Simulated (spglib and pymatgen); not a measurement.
This cell was written in a non-standard basis with a shifted origin.

```
GaGePt6
1.0
    2.76054     2.76054    -3.97616
   -2.76054     8.28164    -3.97616
    5.52109     0.00000     0.00000
Ga Ge Pt
1 1 6
Cartesian
 -0.28715   5.80637  -3.07071
  2.47339   3.04582  -3.07071
  2.47340   5.80637  -3.07071
  3.56624   7.47407  -5.02292
  5.23394   3.04582  -3.07071
  4.14109   1.37812  -1.04676
  0.80569   6.89921  -5.09465
  1.38055   1.95298  -1.11849
```

### Question
What is the symmetry of this crystal? Give space group, standard cell and sites.

### Answer
Tetragonal, point group -42m, Pearson symbol tI16; the primitive cell holds 8 atoms. Sites, in one of the equivalent choices of origin:

Space group I-42m (No. 121); a = 5.521 Å, b = 5.521 Å, c = 7.952 Å, α = 90.00°, β = 90.00°, γ = 90.00°

| atom | site | symmetry | x | y | z |
|---|---|---|---|---|---|
| Ga | 2a | -42m | 0.0000 | 0.0000 | 0.0000 |
| Ge | 2b | -42m | 0.0000 | 0.0000 | 0.5000 |
| Pt | 8i | ..m | 0.3021 | 0.3021 | 0.2455 |
| Pt | 4c | 222. | 0.0000 | 0.5000 | 0.0000 |

Coordinates from mp-1224823 of the Materials Project (computed, not measured). Worked out with spglib and pymatgen to 0.01 Å.
